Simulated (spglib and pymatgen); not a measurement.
```cif
data_O28Re4Tb12
_chemical_formula_sum 'Tb12 Re4 O28'
_space_group_name_H-M_alt 'Cmcm'
_space_group_IT_number 63
_space_group_name_Hall '-C 2c 2'
_cell_length_a 10.61474
_cell_length_b 7.44360
_cell_length_c 7.46541
_cell_angle_alpha 90.000
_cell_angle_beta 90.000
_cell_angle_gamma 90.000
loop_
_atom_site_label
_atom_site_type_symbol
_atom_site_symmetry_multiplicity
_atom_site_Wyckoff_symbol
_atom_site_fract_x
_atom_site_fract_y
_atom_site_fract_z
_atom_site_occupancy
Tb1 Tb 4 b 0.00000 0.50000 0.00000 1
Tb2 Tb 8 g 0.26770 0.28720 0.25000 1
Re1 Re 4 a 0.00000 0.00000 0.00000 1
O1 O 8 g 0.36650 0.02127 0.25000 1
O2 O 16 h 0.12677 0.19636 0.02893 1
O3 O 4 c 0.00000 0.04982 0.75000 1
```

Q: How many optical modes are there at Γ, of which symmetry, and which show in IR and Raman spectra?

A: Point group mmm, 22 atoms in the primitive cell, 66 modes. Γ = 8Ag + 8B1g + 5B2g + 6B3g + 7Au + 10B1u + 12B2u + 10B3u. Acoustic: B1u + B2u + B3u. IR active: 9B1u + 11B2u + 9B3u. Raman active: 8Ag + 8B1g + 5B2g + 6B3g. Silent: 7Au. (Labels as in phonopy's character tables, standard setting.)

Coordinates from mp-31102 of the Materials Project (computed, not measured). Worked out with spglib and pymatgen to 0.01 Å.
